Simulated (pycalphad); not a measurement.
**Effect of Nb content in Ti-Nb**

Source of the numbers: pycalphad with the COST 507 light-alloy database (1999); pressure 1 atm. The data set is of 1999 and partly superseded. Phase fractions are per mole of atoms.

```tsv
alloy	liquidus (K)	first solid	solidus (K)	phases at 1250 K
Ti-1.541Nb (wt.%)	1942	bcc	1942	bcc 1.00
Ti-3.078Nb (wt.%)	1944	bcc	1943	bcc 1.00
Ti-4.574Nb (wt.%)	1945	bcc	1945	bcc 1.00
Ti-6.066Nb (wt.%)	1947	bcc	1946	bcc 1.00
Ti-8.967Nb (wt.%)	1953	bcc	1950	bcc 1.00
```
